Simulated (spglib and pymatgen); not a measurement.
## Na₈CoO₆: a form to analyse

Space group P6₃cm (No. 185); a = 6.254 Å, b = 6.254 Å, c = 12.525 Å, α = 90.00°, β = 90.00°, γ = 120.00°

```tsv
atom	site	symmetry	x	y	z
Na	6c	..m	0.2962	0.2962	0.7700
Na	6c	..m	0.3882	0.3882	0.1237
Na	4b	3..	0.3333	0.6667	0.4123
Co	2a	3.m	0.0000	0.0000	0.4967
O	6c	..m	0.2741	0.2741	0.9519
O	4b	3..	0.3333	0.6667	0.2213
O	2a	3.m	0.0000	0.0000	0.1446
```

Primitive lattice vectors (Å):
```
 6.2542   0.0000   0.0000
-3.1271   5.4163   0.0000
 0.0000   0.0000  12.5253
```

Problem. Compute the reciprocal basis b1, b2, b3 (a_i·b_j = 2π δ_ij).

Solution. rows in 1/Å:
```
1.0046  0.5800  0.0000
0.0000  1.1600  0.0000
0.0000  0.0000  0.5016
```

Zone volume 0.5846 Å⁻³.

Problem. How many irreducible k-points remain of a Γ-centred 6×6×3 mesh, with time reversal?

Solution. 14 of 108.

Problem. Which high-symmetry points and path would a band plot use?

Solution. Several could match; the one computed here: the path of Hinuma et al. (seekpath, lattice type hP2): Γ–M, M–K, K–Γ, Γ–A, A–L, L–H, H–A, L–M, H–K.

| point | k1 | k2 | k3 |
|---|---|---|---|
| Γ | 0.0000 | 0.0000 | 0.0000 |
| M | 0.5000 | 0.0000 | 0.0000 |
| K | 0.3333 | 0.3333 | 0.0000 |
| A | 0.0000 | 0.0000 | 0.5000 |
| L | 0.5000 | 0.0000 | 0.5000 |
| H | 0.3333 | 0.3333 | 0.5000 |

Coordinates from mp-764233 of the Materials Project (computed, not measured). Analysis: spglib and pymatgen, 0.01 Å.
